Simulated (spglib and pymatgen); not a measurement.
# Y$_{2}$MnCrO$_{6}$ structure problem

Space group P2₁/c (No. 14); a = 7.6240 Å, b = 5.3349 Å, c = 5.7164 Å, α = γ = 90.00°, β = 90.44°

| atom | site | symmetry | x | y | z |
|---|---|---|---|---|---|
| Y | 4e | 1 | 0.2502 | 0.4810 | 0.0733 |
| Mn | 2b | -1 | 0.5000 | 0.5000 | 0.5000 |
| Cr | 2a | -1 | 0.0000 | 0.0000 | 0.0000 |
| O | 4e | 1 | 0.0578 | 0.1923 | 0.3030 |
| O | 4e | 1 | 0.4433 | 0.2036 | 0.3205 |
| O | 4e | 1 | 0.7504 | 0.1153 | 0.0412 |

### Question
Which lines does a powder of this crystal give with neutron radiation (λ = 1.5401 Å)?

### Answer
Simulated powder pattern, neutron, λ = 1.5401 Å (kinematic, ideal powder, no thermal factors, coherent scattering alone; the 30 strongest lines at most, above 1 %, up to 2θ = 90°):

```csv
2θ (°),d (Å),I/Imax (%),hkl
11.59,7.624,33,(100)
25.68,3.465,52,(111)
37.15,2.417,27,(021)
39.01,2.306,37,(-1 2 1)
39.09,2.302,26,(121)
39.21,2.295,57,(-2 0 2)
39.22,2.294,75,(310)
39.51,2.278,64,(202)
41.26,2.185,100,(220)
42.30,2.134,52,(-3 1 1)
42.85,2.108,25,(-2 1 2)
43.12,2.095,32,(212)
46.52,1.950,47,(022)
47.66,1.906,38,(400)
48.03,1.892,31,(302)
48.04,1.892,47,(-1 2 2)
52.41,1.744,64,(113)
59.48,1.552,33,(-2 3 1)
59.59,1.550,39,(231)
63.14,1.471,36,(-3 1 3)
67.81,1.380,43,(014)
72.64,1.300,27,(033)
72.72,1.299,23,(041)
74.61,1.271,35,(600)
79.50,1.204,38,(-5 2 2)
83.38,1.158,40,(513)+(602)
85.61,1.133,32,(531)
86.33,1.126,44,(324)
88.37,1.105,26,(115)
89.89,1.090,29,(342)
```

Structure: Materials Project mp-1189214, relaxed with DFT. Analysis: spglib and pymatgen, 0.01 Å.
